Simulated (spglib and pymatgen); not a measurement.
# K₃SiF₇: one structure

```
K3SiF7
1.0
    7.60982     0.00000     0.00000
    0.00000     7.60982     0.00000
    0.00000     0.00000     5.50605
K Si F
6 2 14
Direct
  0.30759   0.80759   0.50000
  0.69241   0.19241   0.50000
  0.19241   0.30759   0.50000
  0.80759   0.69241   0.50000
  0.50000   0.50000   0.00000
  0.00000   0.00000   0.00000
  0.00000   0.50000   0.00000
  0.50000   0.00000   0.00000
  0.11041   0.61041   0.78000
  0.88959   0.38959   0.22000
  0.38959   0.11041   0.78000
  0.61041   0.88959   0.22000
  0.88959   0.38959   0.78000
  0.11041   0.61041   0.22000
  0.61041   0.88959   0.78000
  0.38959   0.11041   0.22000
  0.00000   0.00000   0.50000
  0.50000   0.50000   0.50000
  0.65733   0.15733   0.00000
  0.34267   0.84267   0.00000
  0.84267   0.65733   0.00000
  0.15733   0.34267   0.00000
```

Task: Compute the reciprocal basis b1, b2, b3 (a_i·b_j = 2π δ_ij).

Result: rows in 1/Å:
```
0.8257  0.0000  0.0000
0.0000  0.8257  0.0000
0.0000  0.0000  1.1411
```

Zone volume 0.7779 Å⁻³.

Task: How many irreducible k-points remain of a Γ-centred 5×5×6 mesh, with time reversal?

Result: 24 of 150.

Coordinates from mp-13859 of the Materials Project (computed, not measured). By spglib and pymatgen, symprec 0.01 Å.
